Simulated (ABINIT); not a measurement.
An input for ABINIT 10.8.3 (SiC (F-43m)):

```
acell 3*1.0 Angstrom
rprim 
  -0.000000000000 2.179000000000 2.179000000000
  2.179000000000 -0.000000000000 2.179000000000
  2.179000000000 2.179000000000 -0.000000000000
ntypat 2
znucl 14 6
natom 2
typat 1 2
xred 
  0.000000000000 0.000000000000 0.000000000000
  0.250000000000 0.250000000000 0.250000000000
pp_dirpath "pseudos"
pseudos "Si.upf, C.upf"
ecut 37
ngkpt 6 6 6
nshiftk 1
shiftk 0 0 0
kptopt 1
chksymbreak 0
istwfk *1
occopt 1
irdwfk 1
optdriver 3
nband 81
ecuteps 9.7
inclvkb 2
awtr 1
symchi 1
irdqps 1
gwcalctyp 28
nqptdm 15
qptdm 
  0.1666666667 0.0000000000 0.0000000000
  0.3333333333 0.0000000000 0.0000000000
  0.5000000000 0.0000000000 0.0000000000
  0.1666666667 0.1666666667 0.0000000000
  0.3333333333 0.1666666667 0.0000000000
  0.5000000000 0.1666666667 0.0000000000
  -0.3333333333 0.1666666667 0.0000000000
  -0.1666666667 0.1666666667 0.0000000000
  0.3333333333 0.3333333333 0.0000000000
  0.5000000000 0.3333333333 0.0000000000
  -0.3333333333 0.3333333333 0.0000000000
  0.5000000000 0.5000000000 0.0000000000
  0.5000000000 0.3333333333 0.1666666667
  -0.3333333333 0.3333333333 0.1666666667
  -0.3333333333 0.5000000000 0.1666666667
indata_prefix "in"
outdata_prefix "out"
tmpdata_prefix "tmp"
```

```sh
OMP_NUM_THREADS=1 mpirun -n 4 abinit run.abi > log; mrgscr < mrgscr.stdin
```

Q: How long will it take on 4 MPI ranks of Arm Neoverse V2, shared host, and how much memory?

It took 26 s; on shared hardware allow 13 s to 53 s. Peak host memory was 0.65 GiB.

[Paths, hosts, dates, memory and timing lines, banners, echoed tables and standing remarks are left out of the program output.]

[Logs are printed without paths, hosts, clocks, repeated set-up lines and the standing remarks that a program may print on its own settings, such as how far it seeks lower states.]

[Runs of the session that timed out or met a known fault of the program may be left out.]

[Hosts, paths, dates, database ids (printed as entryN), source tags and the programs' standing remarks are cut or masked in the printed files.]

[G0W0 gaps are taken among the corrected bands and points alone; a level outside them can change the order at an edge.]

[Where the unnamed code stands beside ABINIT at settings called matched, ABINIT's density can come from a denser mesh and the files from another edition; pairs whose starting gaps differed by over 0.03 eV were left out, so agreement reads better than it is.]
